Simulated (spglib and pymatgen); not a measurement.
An unreduced description of a crystal follows.

```
CELL_PARAMETERS angstrom
     10.47913    -5.34518   -11.00812
      7.63113     0.00000     0.00000
     -7.63113    -5.34518     0.00000
ATOMIC_POSITIONS crystal
  O  0.73280 0.39454 0.97223
  O  0.44950 0.21634 0.93843
  O  0.60820 0.47304 0.15253
  O  0.38450 0.98184 0.51443
  O  0.94020 0.18574 0.84543
  O  0.22350 0.36394 0.87923
  O  0.78850 0.90564 0.11043
  O  0.88450 0.67464 0.70723
  O  0.23280 0.47514 0.55283
  O  0.60820 0.49864 0.67573
  O  0.28850 0.59844 0.30323
  O  0.10820 0.44224 0.62173
  O  0.56480 0.13804 0.19593
  O  0.06480 0.10724 0.66513
  O  0.56480 0.15884 0.71913
  O  0.10820 0.42144 0.09853
  O  0.76640 0.75454 0.45323
  O  0.26640 0.80594 0.00463
  O  0.90660 0.82574 0.36443
  O  0.44020 0.10514 0.26483
  O  0.94950 0.93114 0.15323
  O  0.72350 0.64914 0.66443
  O  0.06480 0.08164 0.14193
  O  0.40660 0.77434 0.81303
  W  0.95020 0.59484 0.04923
  W  0.72280 0.98544 0.76843
  W  0.45020 0.08664 0.04103
  W  0.22280 0.49364 0.77663
  Y  0.58650 0.05124 0.41993
  Y  0.25860 0.83594 0.67343
  Y  0.58650 0.60764 0.47633
  Y  0.75860 0.46254 0.80003
  Y  0.08650 0.52904 0.39773
  Y  0.41440 0.74434 0.14423
  Y  0.91440 0.11774 0.01763
  Y  0.08650 0.97264 0.34133
```

### Question
Find the space group, the conventional cell and the occupied Wyckoff positions.

### Answer
Monoclinic, point group 2/m, Pearson symbol mP36; the primitive cell holds 36 atoms. Sites, in one of the equivalent choices of origin:

Space group P2/c (No. 13); a = 7.6311 Å, b = 5.3452 Å, c = 11.3706 Å, α = γ = 90.00°, β = 104.51°

```tsv
atom	site	symmetry	x	y	z
Y	4g	1	0.2033	0.1867	0.5779
Y	2e	2	0.0000	0.2611	0.2500
Y	2f	2	0.5000	0.3175	0.2500
W	4g	1	0.2780	0.7459	0.3863
O	4g	1	0.3659	0.1536	0.0480
O	4g	1	0.1501	0.4743	0.4299
O	4g	1	0.2891	0.0154	0.2717
O	4g	1	0.4904	0.6426	0.1130
O	4g	1	0.2133	0.5386	0.2283
O	4g	1	0.0627	0.0403	0.8963
```

The structure is the DFT-relaxed one (GGA, GGA+U or r2SCAN) of Materials Project entry mp-559510. By spglib and pymatgen, symprec 0.01 Å.
